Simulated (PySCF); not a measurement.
Gas-phase reaction: 3 Si(CH3)4 → 3 ethylsilane + 2 C3H6 (propylene)

Energies from PySCF, thermal terms from the rigid-rotor harmonic-oscillator model, ideal gas at 1 bar. † marks an energy on the PBE0/def2-TZVP geometry and frequencies; other levels use their own. MP2 freezes the core. All species are closed-shell singlets. MP2 isn't extrapolated to the basis-set limit.

```
level              ΔH°(298 K), kJ
-----------------  --------------
BLYP/def2-TZVP†               468
MP2/def2-TZVPP†                 ?
PBE/def2-TZVP†                547
PBE0/def2-SVP†                  ?
PBE0/def2-TZVP                572
r2SCAN/def2-TZVP†               ?
```

Some entries are withheld; supply them.


- MP2/def2-TZVPP†, ΔH°(298 K), kJ: 601
- PBE0/def2-SVP†, ΔH°(298 K), kJ: 541
- r2SCAN/def2-TZVP†, ΔH°(298 K), kJ: 595
